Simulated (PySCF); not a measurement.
Lowest singlet excitation (eV) of eight compounds of closed-shell metals: TDA-PBE beside TDA-CAM-B3LYP, computed with PySCF for isolated molecules in the bases named; differences from unrounded values. The eight are the first of their class met in an unordered collection, after screening for sound electronic states; none was chosen by its value. Each molecule has one DFT geometry for both levels.

| molecule | basis | TDA-CAM-B3LYP | TDA-PBE | difference |
|---|---|---|---|---|
| Ga(F)(Me)(OH) (CH₄FGaO), SMILES [CH3][Ga]([OH])[F] | def2-SVPD | 7.14 | 6.07 | -1.07 |
| Al(H)2(OH)(MeCN) (C2H6AlNO), SMILES CC#N.[OH][AlH2] (of its parts, which are bonded in the computed structure), neutral, multiplicity 1 | def2-SVPD | 5.69 | 3.72 | -1.97 |
| AlH₆NO₂Si, SMILES N[SiH2][Al]([OH])[OH] | def2-SVPD | 5.79 | 4.57 | -1.22 |
| Al(Cl)(OMe)(NH2) (CH5AlClNO), SMILES C[O][Al]([NH2])[Cl] | def2-SVPD | 5.95 | 4.97 | -0.98 |
| Be(SMe)(GeH3) (CH6BeGeS), SMILES C[S][Be][GeH3] | def2-SVPD | 4.40 | 3.83 | -0.57 |
| Al(AsH2)(F)(Me) (CH5AlAsF), SMILES [Al]([CH3])([AsH2])[F] | def2-SVPD | 5.28 | 4.77 | -0.51 |
| Mg(NMe2)(SH) (C₂H₇MgNS), SMILES C[N](C)[Mg][SH] | def2-SVPD | 3.51 | 2.58 | -0.93 |
| Al(H)3(OMe2) (C2H9AlO), SMILES O(C)C.[AlH3] (of its parts, which are bonded in the computed structure), neutral, multiplicity 1 | def2-SVPD | 6.55 | 5.44 | -1.11 |

TDA-PBE lies below TDA-CAM-B3LYP in 8 and above it in 0 of the eight; the mean signed difference is -1.04 and the largest -1.97 eV.
